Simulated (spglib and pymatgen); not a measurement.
# LiScF$_{4}$ structure problem

Space group I4₁/a, origin choice 1 (No. 88); a = b = 5.0576 Å, c = 10.1799 Å, α = β = γ = 90.00°

```csv
atom,site,symmetry,x,y,z
Li,4a,-4..,0.0000,0.0000,0.0000
Sc,4b,-4..,0.0000,0.0000,0.5000
F,16f,1,0.2896,0.1782,0.0805
```

Q: Treat the ions as point charges Li +1, Sc +3, F -1: what are the Madelung potentials and the lattice sum per formula unit?

A: Ewald energy -74.85 eV per LiScF4 (-7222 kJ/mol). Potentials: Li (4a) -14.84 V, Sc (4b) -28.78 V, F (16f) 12.13 V (zero of potential: the cell average). This is the point-charge term alone, without repulsion, polarisation or covalency.

The structure is the DFT-relaxed one (GGA, GGA+U or r2SCAN) of Materials Project entry mp-559598. (spglib and pymatgen; tolerance 0.01 Å.)
